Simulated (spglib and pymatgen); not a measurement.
```cif
data_O12P4Rb4
_chemical_formula_sum 'Rb4 P4 O12'
_space_group_name_H-M_alt 'Pnma'
_space_group_IT_number 62
_space_group_name_Hall '-P 2ac 2n'
_cell_length_a 4.51777
_cell_length_b 6.09761
_cell_length_c 12.75847
_cell_angle_alpha 90.000
_cell_angle_beta 90.000
_cell_angle_gamma 90.000
loop_
_space_group_symop_operation_xyz
  'x, y, z'
  '-x, -y, -z'
  '-x+1/2, -y, z+1/2'
  'x+1/2, y, -z+1/2'
  'x+1/2, -y+1/2, -z+1/2'
  '-x+1/2, y+1/2, z+1/2'
  '-x, y+1/2, -z'
  'x, -y+1/2, z'
loop_
_atom_site_label
_atom_site_type_symbol
_atom_site_symmetry_multiplicity
_atom_site_Wyckoff_symbol
_atom_site_fract_x
_atom_site_fract_y
_atom_site_fract_z
_atom_site_occupancy
Rb1 Rb 4 c 0.27198 0.25000 0.09542 1
P1 P 4 c 0.17752 0.25000 0.82494 1
O1 O 4 c 0.16449 0.75000 0.21186 1
O2 O 8 d 0.23466 0.03978 0.87998 1
```

Task: Decompose the zone-centre vibrations into irreducible representations and say which are IR or Raman active.

Result: Point group mmm, 20 atoms in the primitive cell, 60 modes. Γ = 9Ag + 6B1g + 9B2g + 6B3g + 6Au + 9B1u + 6B2u + 9B3u. Acoustic: B1u + B2u + B3u. IR active: 8B1u + 5B2u + 8B3u. Raman active: 9Ag + 6B1g + 9B2g + 6B3g. Silent: 6Au. (Labels as in phonopy's character tables, standard setting.)

The structure is the DFT-relaxed one (GGA, GGA+U or r2SCAN) of Materials Project entry mp-9138. Analysis: spglib and pymatgen, 0.01 Å.
